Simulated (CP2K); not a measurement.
Band structure of a (001) slab of TlSb (cut from a parent of space group no. 221; 4 atoms in the cell).

```
CELL_PARAMETERS angstrom
      3.90058     0.00000     0.00000
      0.00000     3.90058     0.00000
      0.00000     0.00000    15.85080
ATOMIC_POSITIONS crystal
  Tl 0.00000 0.00000 0.43848
  Tl 0.00000 0.00000 0.68456
  Sb 0.50000 0.50000 0.31544
  Sb 0.50000 0.50000 0.56152
```

Method of the run: PBE, GPW, DZVP-MOLOPT-SR-GTH basis, GTH-PBE potentials (GTH_POTENTIALS) run with CP2K.

Settings: CUTOFF = 500 Ry; REL_CUTOFF = 60 Ry; SMEAR/METHOD = FERMI_DIRAC; ELECTRONIC_TEMPERATURE = 580.23 K; KPOINTS/SCHEME = MONKHORST-PACK 7 7 1; XC_FUNCTIONAL = PBE; Tl/BASIS_SET = DZVP-MOLOPT-SR-GTH; Tl/POTENTIAL = GTH-PBE-q13; Sb/BASIS_SET = DZVP-MOLOPT-SR-GTH; Sb/POTENTIAL = GTH-PBE-q5; METHOD = GPW; EPS_DEFAULT = 1e-11; EXTRAPOLATION = USE_GUESS; NGRIDS = 5.

The starting cell comes from a database of computed structures (which also holds hypothetical and non-ambient phases and stackings), without a prior relaxation at this level. The slab is cut from that crystal, and its faces are unrelaxed. Spin-orbit coupling is off. The two faces of this cut differ, and no dipole correction was used. Values carry the incompleteness of an atom-centred basis.

Levels in eV from the Fermi level, bands 15 to 20:
```csv
point,15,16,17,18,19,20
M,-3.37,-3.37,-2.00,-2.00,-0.79,0.80
Γ,-0.63,-0.01,-0.01,0.19,1.10,1.10
X,-2.88,-2.79,-0.59,-0.33,1.44,1.81
```

Bands cross the Fermi level along this path, so the cell is metallic at this level.

Higher empty bands are left out: an atom-centred basis made for the valence describes them poorly.
